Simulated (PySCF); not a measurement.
GeH4Se2, SMILES [SeH][GeH2][SeH].

The structure is a stationary point at PBE0-D3(BJ)/def2-SVP. This is a generated structure with no PubChem entry under its InChIKey; it may be hypothetical. Other conformers were not sampled.

Method: PySCF with PBE/def2-TZVP.

Symmetry labels are those of the subgroup C2 that the program uses (full group C2).

Computed valence orbital energies around the gap with their symmetry:
```csv
orbital,symmetry,energy (eV)
HOMO−7,A,-13.48
HOMO−6,B,-10.19
HOMO−5,A,-9.44
HOMO−4,B,-8.72
HOMO−3,A,-8.37
HOMO−2,B,-7.75
HOMO−1,A,-6.13
HOMO,B,-5.82
LUMO,A,-1.85
LUMO+1,B,-0.75
LUMO+2,A,-0.71
LUMO+3,B,-0.39
```
